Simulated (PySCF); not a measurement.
Gas-phase reaction: AlCl3 + HCl = AlHCl2 + 2 Cl

Energies from PySCF, thermal terms from the rigid-rotor harmonic-oscillator model, ideal gas at 1 bar. † marks an energy on the PBE0/def2-TZVP geometry and frequencies; other levels use their own. Open shells (unrestricted): Cl (multiplicity 2, electronic degeneracy 6); the rest are closed-shell singlets. Spin-orbit splitting is ignored; it lowers the true energy and changes the entropy of Cl. AlHCl2: computed as isolated molecules; such fragments, hydroxides, amides, oligomers or adducts are transient or little studied in the gas. The harmonic model lacks anharmonicity and excited electronic states, which grow with temperature; levels with a mode under 35 cm⁻¹ are left out.

ΔH° and ΔS° at 298 K: HF/def2-TZVP† 410 kJ, 125 J/K; M06-2X/def2-TZVP† 567 kJ, 125 J/K; PBE/def2-SVP 565 kJ, 124 J/K.

Task: With the heat capacities included, give log10 K (1 bar) at 600, 1000, 1200, 1600, 2000 K from HF/def2-TZVP†, M06-2X/def2-TZVP†, PBE/def2-SVP.

Result: 
```
T (K)  HF/def2-TZVP†  M06-2X/def2-TZVP†  PBE/def2-SVP
-----  -------------  -----------------  ------------
600            -29.1              -42.8         -42.7
1000           -14.8              -23.0         -22.9
1200           -11.2              -18.0         -18.0
1600            -6.7              -11.8         -11.8
2000            -4.0               -8.1          -8.0
```
